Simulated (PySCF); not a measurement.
Gas-phase reaction: 6 CH3Cl ⇌ 3 CH2Cl2 + C3H8 + 4 H

Energies from PySCF, thermal terms from the rigid-rotor harmonic-oscillator model, ideal gas at 1 bar. 'Table' is the NASA 1993 thermochemical table (part measured, part estimated). † marks an energy on the PBE0/def2-TZVP geometry and frequencies. Open shells (unrestricted): H (multiplicity 2); the rest are closed-shell singlets. B3LYP is the form with VWN-RPA correlation.

B3LYP/def2-TZVP† gives ΔH°(298 K) = 1003.8 kJ.

Problem. What does PBE0/def2-QZVP† give, and where does the table lie?

Solution. PBE0/def2-QZVP†: 949.2 kJ. Table: 973.0 kJ.
